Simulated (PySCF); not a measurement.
Gas-phase reaction: 2 GeF3 + 2 O → 2 GeO + 3 F2

Method: PySCF energies plus ideal-gas RRHO corrections (1 bar). † marks an energy on the PBE0/def2-TZVP geometry and frequencies. MP2 freezes the core. Open shells (unrestricted): GeF3 (multiplicity 2), O (multiplicity 3); the rest are closed-shell singlets. Spin-orbit splitting is ignored; it lowers the true energy and changes the entropy of O. Ge: all electrons, no relativistic terms. GeF3: computed as isolated molecules; such fragments, hydroxides, amides, oligomers or adducts are transient or little studied in the gas. MP2 isn't extrapolated to the basis-set limit.

BLYP/def2-TZVP† gives ΔH°(298 K) = 774 kJ.

What do r2SCAN/def2-TZVP†, MP2/def2-SVP†, LDA/def2-TZVP† give?

r2SCAN/def2-TZVP†: 986 kJ; MP2/def2-SVP†: 982 kJ; LDA/def2-TZVP†: 733 kJ. For scale, ΔH°(298 K) is 774 kJ at this level, 960 kJ at ωB97M-V/def2-TZVP†, and runs from -158 to 1679 kJ over the 20 levels computed.
